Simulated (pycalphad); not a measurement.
Source of the numbers: pycalphad with the COST 507 light-alloy database (1999); pressure 1 atm. The database dates from 1999; later assessments differ in places, in temperatures and in the compounds included. Amounts are mole fractions of atoms. Diffusion is slow at the low end, where real alloys seldom reach equilibrium.

Question: Give the equilibrium state of Al-0.3957Li-0.62Mg (wt.%) at 420 K.

Answer: 
```
T = 420.00 K, P = 101325 Pa, N = 1 mol of atoms
G = -13117 J/mol, H = 2736 J/mol, S = 37.74 J/(mol K)  (SER reference)
chemical potentials (J/mol): Al -12507, Li -47514, Mg -23930
phase             fraction      x(Al)      x(Li)      x(Mg)
FCC_A1              0.9949     0.9803     0.0129     0.0068
ALLI                0.0051     0.5263     0.4736   2.44e-05
```

Database names, with the compositions (at.%) that they take in these runs: ALLI: Al 52 Li 47. FCC_A1 is fcc.
